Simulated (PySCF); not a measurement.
C2H5BFNO, SMILES NB1OC[C@@H]1F. Coordinates come from a PBE-D3(BJ)/def2-SVP optimisation. The structure was generated by enumeration; whether it is a known compound was not checked. One conformer was computed; it need not be the lowest.

All values below come from PBE-D3(BJ)/def2-SVP (PySCF 2.14.0).

Harmonic wavenumbers (cm⁻¹): 118, 174, 301, 391, 402, 517, 589, 618, 762, 831, 871, 964, 1014, 1098, 1119, 1146, 1164, 1270, 1345, 1413, 1450, 1574, 2964, 2987, 3034, 3529, 3640. Rotational constants (GHz): 5.150, 3.348, 2.183; symmetry number 1.

### Question
Work out the zero-point energy and the ideal-gas rigid-rotor harmonic-oscillator thermochemistry at 298.15 K and 1 atm.

### Answer
ZPE = ½ Σ hcν = ½ × 35285 cm⁻¹ = 50.44 kcal/mol. H − E(el) = 54.88 kcal/mol. Entropy in cal/(mol K): translation 39.37, rotation 26.55, vibration 11.48, total 77.40. G − E(el) = 31.81 kcal/mol. Cp = 23.84 cal/(mol K). Modes under 150 cm⁻¹ make the vibrational entropy uncertain.
